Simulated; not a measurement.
Band structure of Y₂Al₃Si₂ (P1, 7 atoms in the cell).

```
Y2Al3Si2
1.0
    5.07840    -2.02025     0.00000
    5.07840     2.02025     0.00000
   -1.27776     0.00000     6.48250
Y Al Si
2 3 2
Cartesian
  3.00710  -0.00675   4.37333
  5.86967  -0.01917   2.11385
  5.94146   0.04115   5.64963
  2.94852   0.00897   0.86564
  0.00838   0.00989  -0.03586
  8.75817  -0.02752   2.33509
  0.10380  -0.00658   4.14581
```

Computed with PBEsol, PAW files made with PBE (plane waves).

Settings: basis.ecutwfc = 420 eV; kpoints.mp_grid.grid = 5 5 3; hamiltonian.xc = pbesol; hamiltonian.pseudopotentials = {kind: paw} (an earlier, softer set of the program's PAW files); scf.occupations.method = gaussian; scf.occupations.width = 0.1 eV; kpoints.band_path.npoints = 8.

The starting cell comes from a database of computed structures (which also holds hypothetical and non-ambient phases and stackings), without a prior relaxation at this level. Its atoms were displaced at random from the sites of space group no. 12.

Levels in eV from the Fermi level, bands 16 to 23:
```csv
point,16,17,18,19,20,21,22,23
Γ,-1.91,-1.70,-1.37,0.12,0.20,0.33,0.50,1.00
Y,-1.45,-0.66,-0.56,-0.35,0.12,0.94,1.62,2.05
F,-2.25,-1.72,-0.70,-0.24,0.47,0.86,0.94,1.14
L,-1.89,-1.78,-1.06,-0.73,0.16,1.30,1.91,1.99
I,-2.48,-1.73,-1.64,-1.10,-0.91,0.41,1.22,2.26
```

Bands cross the Fermi level along this path, so the cell is metallic at this level.

Keys are those of the program.
